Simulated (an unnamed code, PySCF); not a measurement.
H$_{2}$FSb, singlet, at a GFN2-xTB geometry (all electrons, no relativity). Base run: PySCF with CASSCF(6,4)/STO-3G.

PySCF was given this input:
```python
from pyscf import gto, scf, mcscf
import numpy

mol = gto.Mole()
mol.atom = '''
    Sb   -0.12818096   -0.17870086    0.19565451
    H     0.43696655   -1.37782502   -0.85830501
    H    -1.46400797    0.02110931   -0.82599279
    F     0.84047450    1.16338442   -0.92156468
'''
mol.basis = 'sto-3g'
mol.verbose = 3
mol.build()

mf = scf.RHF(mol)
mf.kernel()
mc = mcscf.CASSCF(mf, 4, 6)
mc.fix_spin_(ss=0.0)
mc.kernel()
occ = numpy.linalg.eigvalsh(mc.fcisolver.make_rdm1(mc.ci, mc.ncas, mc.nelecas))[::-1]
ss = mc.fcisolver.spin_square(mc.ci, mc.ncas, mc.nelecas)[0]
print('natural occupations', occ.round(4), ' <S^2>', round(ss, 4))
```

Programs used: unnamed code, PySCF; a row that names a program was run with it.

The base run was repeated with changes; each row names its change, and settings that it needs were set with it.

```
change                                                ΔE vs base (kcal/mol)  natural occupations  <S^2> of the state
----------------------------------------------------  ---------------------  -------------------  ------------------
base                                                                  0.000  2.00 2.00 1.93 0.08                0.00
active space = 4 electrons, 3 orbitals                                 0.68       2.00 1.92 0.08                0.00
code = unnamed; correction = SC-NEVPT2, all electrons                 -17.69                    -                   -
conv_tol = 1e-5                                                       0.509  2.00 2.00 1.93 0.08                0.00
state_average = 2 states                                               1.79                    -                   -
active space = 2 electrons, 2 orbitals                                 1.11            1.92 0.08                0.00
orbitals = fixed (CASCI)                                               9.38  2.00 2.00 1.96 0.05                0.00
solver = newton                                                       0.224  2.00 2.00 1.93 0.08                0.00
correction = SC-NEVPT2                                               -17.69  2.00 2.00 1.93 0.08                0.00
code = unnamed                                                         0.002                    -                   -
active space = 2 electrons, 4 orbitals                                 1.08  1.92 0.08 0.00 0.00                0.00
```

Active orbitals are taken around the Fermi level unless the row says otherwise; CASSCF can end in different local minima, and two programs can end on different orbitals. State-averaged rows give the lowest state.
